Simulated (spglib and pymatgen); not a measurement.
Space group I4/mmm (No. 139); a = 3.8381 Å, b = 3.8381 Å, c = 33.2418 Å, α = 90.00°, β = 90.00°, γ = 90.00°

| atom | site | symmetry | x | y | z |
|---|---|---|---|---|---|
| Ti | 2b | 4/mmm | 0.0000 | 0.0000 | 0.5000 |
| Ti | 4e | 4mm | 0.0000 | 0.0000 | 0.3722 |
| Bi | 4e | 4mm | 0.0000 | 0.0000 | 0.2113 |
| Bi | 4e | 4mm | 0.0000 | 0.0000 | 0.0666 |
| O | 4e | 4mm | 0.0000 | 0.0000 | 0.4404 |
| O | 8g | 2mm. | 0.0000 | 0.5000 | 0.1154 |
| O | 4c | mmm. | 0.0000 | 0.5000 | 0.0000 |
| O | 4d | -4m2 | 0.0000 | 0.5000 | 0.2500 |
| O | 4e | 4mm | 0.0000 | 0.0000 | 0.3182 |

Question: Treat the ions as point charges Ti +4, Bi +3, O -2: what are the Madelung potentials and the lattice sum per formula unit?

Answer: Ewald energy -713.50 eV per Ti3(BiO3)4 (-68843 kJ/mol). Potentials: Ti (2b) -37.27 V, Ti (4e) -44.24 V, Bi (4e at 0.000, 0.000, 0.211) -39.67 V, Bi (4e at 0.000, 0.000, 0.067) -21.72 V, O (4e at 0.000, 0.000, 0.440) 29.23 V, O (8g) 26.76 V, O (4c) 33.13 V, O (4d) 7.26 V, O (4e at 0.000, 0.000, 0.318) 15.76 V (zero of potential: the cell average). This is the point-charge term alone, without repulsion, polarisation or covalency.

The structure is the DFT-relaxed one (GGA, GGA+U or r2SCAN) of Materials Project entry mp-23335. By spglib and pymatgen, symprec 0.01 Å.
